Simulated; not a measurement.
Worked example: self-consistent single point of TiBiO3 (P1, 10 atoms in the cell) in the unnamed code.

Method: PBEsol, default PAW files made with PBE (plane waves; the unnamed code).

```xyz
10
Lattice="5.7402 0.0000 0.0000 -2.8701 4.9712 0.0000 0.0000 0.0000 4.9042" Properties=species:S:1:pos:R:3 pbc="T T T"
Bi     0.1032     3.3049     3.5812
Bi     2.7873     1.6163     1.2181
Ti    -0.0263    -0.0180     0.0338
Ti     0.0008     0.0057     2.3805
O      0.0355     1.4681     1.3149
O      1.6430     4.3337     1.1485
O     -1.6444     4.1916     1.2676
O      2.8771     3.5198     3.6657
O      1.1770     0.6770     3.8035
O      4.5274     0.7855     3.6549
```

Reference input (self-consistent single point, DFT, PBEsol, plane waves, default PAW files made with PBE): basis.ecutwfc = 420 eV; kpoints.mp_grid.grid = 4 4 4; kpoints.mp_grid.shift = 0.5 0.5 0.5; hamiltonian.xc = pbesol; hamiltonian.pseudopotentials = {kind: paw} (the program's default PAW files); scf.occupations.method = cold; scf.occupations.width = 0.1 eV. This run's input differs from it in these lines:

Input for the unnamed code:
```diff
@@ -17,3 +17,3 @@
 basis:
-  ecutwfc: 420.0 eV
+  ecutwfc: 335.0 eV
 kpoints:
```

Log, with long lists cut:

```
SCF iter   1: F=—  HF=-32796.200041 eV  |F-HF|=—  |Δ(HF+E_count)|=         —  Δρ=2.32e-2  dr2=7.10e-1  ethr=1.77e-3  ⟨swp⟩=5.9  Hψ=7053  notcnv=0
all-band conjugate gradients solve this SCF's bands
preconditioner: auto → Kerker (q_TF=auto, 2.535 Å⁻¹)
SCF iter   2: F=—  HF=-32796.073631 eV  |F-HF|=—  |Δ(HF+E_count)|=   1.26e-1  S|Δr|=    0.00e0  Δρ=8.77e-3  dr2=1.58e-1  ethr=7.89e-4  ⟨swp⟩=2.0  Hψ=2241  notcnv=0  defer=96
   [... lines left out ...]
SCF iter   7: F=—  HF=-32796.040203 eV  |F-HF|=—  |Δ(HF+E_count)|=   2.50e-8  S|Δr|=    0.00e0  Δρ=1.65e-5  dr2=8.29e-7  ethr=4.48e-9  ⟨swp⟩=2.1  Hψ=2347  notcnv=0  defer=96
SCF iter   8: F=—  HF=-32796.040203 eV  |F-HF|=—  |Δ(HF+E_count)|=   3.94e-8  S|Δr|=    0.00e0  Δρ=6.17e-6  dr2=1.13e-7  ethr=9.21e-10  ⟨swp⟩=2.0  Hψ=2275  notcnv=0  defer=96
SCF iter   9: F=-32796.040203 eV  HF=-32796.040203 eV  |F-HF|=3.75e-9  |Δ(HF+E_count)|=   1.12e-8  S|Δr|=    0.00e0  Δρ=1.84e-6  dr2=9.51e-9  ethr=1.11e-10  ⟨swp⟩=9.1  Hψ=6570  notcnv=0
SCF 1 converged in 9 iterations: F = -32796.040203 eV  dr2 = 9.51e-9
Stability not checked (fill_not_monotonic)
Free energy (F): -32796.040203 eV
Internal energy: -32796.026487 eV  (E = F + TS)
E sigma→0 (E₀):  -32796.035631 eV
Entropy (-TS):   -0.013716 eV (-1.372 meV/atom)
Fermi energy:    10.989083 eV
--- Forces (eV/Å), atoms counted from 1 ---
  atom   1  Bi     0.11450872    -0.26316128    -0.11428803
  atom   2  Bi    -0.15225986    -0.00213063    -0.04130226
  atom   3  Ti     0.60035480     0.17611558    -3.91999965
  atom   4  Ti     0.13610733    -0.21624986     4.24957437
   [... lines left out ...]
  atom  10  O     -2.22184010     0.87879214     0.15214958
--- Stress (GPa, compression-positive) ---
        8.214824       3.130772      -5.140951
        3.130772       3.612303      -3.435953
       -5.140951      -3.435953      23.665250
  P = ⅓ Tr σ = 11.8308 GPa (118.308 kbar)
  The stress holds the Pulay correction. Without it, at fixed plane waves, as pw.x and ABINIT print it: P = 2.9483 GPa
```

The run converged in 9 iterations. Against the reference run the free energy rises by 98.6 meV/atom, the pressure goes from 12.08 to 11.83 GPa and the largest force goes from 5.229 to 5.172 eV/Å.

The starting cell was generated: these elements placed on a structure prototype, without a prior relaxation; it need not be a known phase or ordering of this composition. Its atoms were displaced at random. Spin polarisation is off, so a magnetic state, if there is one, cannot be reached. Forces in this geometry exceed 1 eV/Å. The unnamed code's pressure includes its estimate of the finite-basis (Pulay) stress. Without the estimate this run gives 2.95 GPa. The cutoff lies below the one recommended for these files.
